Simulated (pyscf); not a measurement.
9 silicon, germanium or tin steps of one kind (hydrogen abstraction, radical): barrier in kcal/mol, from the separated reactants or the lowest minimum found. PySCF, gas phase, ωB97X-D3(BJ)/def2-SVP geometries. Functionals in def2-TZVP; the last column is ωB97M-D3(BJ)/def2-TZVP. Rows were drawn at random from the steps of this kind and element class whose saddle was verified and whose references are stable.

| step | PBE | M06-2X | B3LYP-D3(BJ) | ωB97M-D3(BJ) |
|---|---|---|---|---|
| •HN–SiH₃ + NH₃ -> H₂N–SiH₃ + NH₂• | -1.3 | 7.8 | 3.9 | 8.3 |
| H₃Si–PH–SiH₃ + H• → •H₂Si–PH–SiH₃ + H₂ | -0.3 | 4.8 | -0.2 | 4.3 |
| H₃Si–NH–SiH₃ + NH₂• → •H₂Si–NH–SiH₃ + NH₃ | -4.1 | 4.1 | 1.1 | 4.4 |
| H₃Si–SiH(SiH₃)–SiH₃ + GeH₃• → H₃Si–Si•(SiH₃)–SiH₃ + GeH₄ | -0.6 | 6.3 | 1.2 | 5.9 |
| H₃Si–SiH₃ + CH₃• -> •H₂Si–SiH₃ + CH₄ | 0.8 | 6.7 | 4.0 | 6.7 |
| H₂N–NH₂ + SiH₃• → •HN–NH₂ + SiH₄ | 1.5 | 11.7 | 5.4 | 9.9 |
| •O–SiH₂–O–SiH₃ + H₂ → HO–SiH₂–O–SiH₃ + H• | -0.8 | 5.8 | 2.2 | 4.6 |
| •HN–SiH(NH₂)–NH₂ + H₂ → H₂N–SiH(NH₂)–NH₂ + H• | 1.2 | 9.4 | 5.5 | 7.8 |
| F–Si(SiH₃)(SiH₃)–SiH₃ + H• → F–Si(SiH₂•)(SiH₃)–SiH₃ + H₂ | -0.1 | 4.6 | -0.3 | 4.0 |

Differences from the last column (kcal/mol): PBE: mean -6.6, median -6.5, mean size 6.6, lower in 9 of 9; M06-2X: mean +0.6, median +0.5, mean size 0.8, lower in 2 of 9; B3LYP-D3(BJ): mean -3.7, median -4.3, mean size 3.7, lower in 9 of 9. PBE is closest for row 9 (4.1 kcal/mol apart) and farthest for row 1 (9.6 kcal/mol). PBE, r²SCAN and M06-2X carry no added dispersion term. The last column is a level with limits of its own. Each barrier is that of the saddle found. Elements up to Kr have no core potential and no relativistic terms here.
